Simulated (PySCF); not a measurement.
Gas-phase reaction: Ga(CH3)2Cl + C2H3Cl = GaCl2 + 5 H + 4 CH

Computed with PySCF and rigid-rotor harmonic-oscillator thermochemistry at 1 bar. † marks an energy on the PBE0/def2-TZVP geometry and frequencies; other levels use their own. 6-31G* has spherical d functions here. Open shells (unrestricted): GaCl2 (multiplicity 2), H (multiplicity 2), CH (multiplicity 2); the rest are closed-shell singlets. Spin-orbit splitting is ignored; it lowers the true energy and changes the entropy of CH. B3LYP is the form with VWN-RPA correlation. Ga: all electrons, no relativistic terms. Ga(CH3)2Cl, GaCl2: computed as isolated molecules; such fragments, hydroxides, amides, oligomers or adducts are transient or little studied in the gas. Warning, spin contamination: CH (PBE/def2-SVP, PBE/def2-TZVP†, ωB97M-V/def2-TZVP†).

B3LYP/6-31G* gives ΔH°(298 K) = 3459 kJ.

Problem. What do PBE/def2-SVP, PBE/def2-TZVP†, ωB97M-V/def2-TZVP† give?

Solution. PBE/def2-SVP: 3562 kJ; PBE/def2-TZVP†: 3524 kJ; ωB97M-V/def2-TZVP†: 3479 kJ. For scale, ΔH°(298 K) is 3459 kJ at this level, 3479 kJ at ωB97M-V/def2-TZVP†, and runs from 3382 to 3990 kJ over the 13 levels computed († marks an energy on the PBE0/def2-TZVP geometry).
